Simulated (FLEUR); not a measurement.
**A short convergence ladder for CuI (R3m, 2 atoms in the cell)**

```yaml
crystal:
  lattice:
    - [0.00000, 3.04013, 3.04013]
    - [3.04013, 0.00000, 3.04013]
    - [3.04013, 3.04013, 0.00000]
  atoms:
    - { symbol: Cu, position: [0.00475, 0.00475, 0.00475] }
    - { symbol: I, position: [0.25000, 0.25000, 0.25000] }
```

Base method: PBEsol, all-electron FLAPW (FLEUR), scalar-relativistic valence.

Base settings: Kmax = 3.5 1/bohr; GmaxXC = 14 1/bohr; xcFunctional = PBEs; jspins = 1; l_soc = F; mode = hist; fermiSmearingEnergy = 0.00183747 Htr; mesh (inpgen div1-3) = 3 3 3; inpgen gamma flag = false; Gmax = 14 1/bohr.

**The density cutoff**

Moved along: GmaxXC.

The mesh stays at the base's, so the ladder's end is converged at best in this setting alone.

These are the values that this program gave, and no reference: the default basis lacks the next d shell.

| Gmax | free energy less the last step's (meV/atom) |
|---|---|
| 7 1/bohr | -2.51 |
| 7.8 1/bohr | -0.15 |
| 8.6 1/bohr | 0.48 |
| 9.9 1/bohr | -0.17 |
| 11.1 1/bohr | 0.05 |
| 12.1 1/bohr | -0.01 |
| 14 1/bohr | 0.00 |

Coarsest Gmax that holds the free energy within 1 meV/atom of the last step, with all finer ones: 7.8 1/bohr; the step before is off by 2.5 meV/atom.

On the base run: the starting cell has typed, rounded lattice constants, without a prior relaxation at this level. Its lattice was rescaled by up to half a per cent. One atom was moved a little off its site on purpose. Values depend on the basis (sphere radii, cutoffs, local orbitals), which need not be converged.
